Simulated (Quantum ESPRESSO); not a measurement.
K₃YCl₆, space group Fm-3m (No. 225):

```xyz
10
Lattice="0.0000 5.6127 5.6127 5.6127 0.0000 5.6127 5.6127 5.6127 0.0000" Properties=species:S:1:pos:R:3 pbc="T T T"
K      8.4191     8.4191     8.4191
K      2.8064     2.8064     2.8064
K      5.6127     5.6127     5.6127
Y      0.0000     0.0000     0.0000
Cl     2.6333     5.6127     5.6127
Cl     8.5922     5.6127     5.6127
Cl     5.6127     2.6333     5.6127
Cl     5.6127     8.5922     5.6127
Cl     5.6127     5.6127     2.6333
Cl     5.6127     5.6127     8.5922
```
The geometry is a computed Materials Project entry, not a measured one. It is K3YCl6 in Fm-3m; whether this form has been observed was not checked. Stability against distortions was not tested. The run has no spin polarisation.

```csv
site,Wyckoff letter,site symmetry
K1,c,-43m
K2,b,m-3m
Y,a,m-3m
Cl,e,4mm
```

Cores are frozen. Against all-electron runs on small test molecules, this scheme's |Vzz| missed by −3 to −9 % on Cl.

Question: Where does symmetry force the field gradient to vanish or to be axial, and what does the PAW reconstruction of the field gradient on a scalar-relativistic PBE ground state (a modified build of Quantum ESPRESSO, JTH datasets) give?

Answer: 
```tsv
site	by symmetry	Vzz (a.u.)	η_Q
K1	vanishes (cubic site)	0	–
K2	vanishes (cubic site)	0	–
Y	vanishes (cubic site)	0	–
Cl	axial, η = 0 (an axis of order 3 or more)	0.272	0.00
```
